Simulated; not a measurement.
Input for the program: U-PBE/cc-pVTZ on C2H2 (SMILES [C]=C), a point of a bond scan (R = 2.175 Å).

Input for the program:
```yaml
crystal:
  periodic: [false, false, false]
  atoms:
    - {symbol: C, position_ang: [-0.43460283, 0.06538918, 0.17880893]}
    - {symbol: C, position_ang: [0.74775427, -0.11250512, -0.30764904]}
    - {symbol: H, position_ang: [-0.76846541, 1.52025776, 1.76041073]}
    - {symbol: H, position_ang: [-1.27737453, -0.51012788, -0.19656920]}
basis:
  gaussian:
    orbitals: cc-pVTZ
hamiltonian:
  xc: {name: PBE}
magnetization: {spin_polarized: true, initial_magnetization: 0}
```

**Question.** What total energy does the run end on?

**Answer.** -77.0396 hartree. Its determinant has ⟨S²⟩ = 0.59, a mixture of spin states.

**Question.** How many basis functions does it have, and what does it roughly cost on one machine?

**Answer.** 88 functions; around 5 core-seconds (rough).
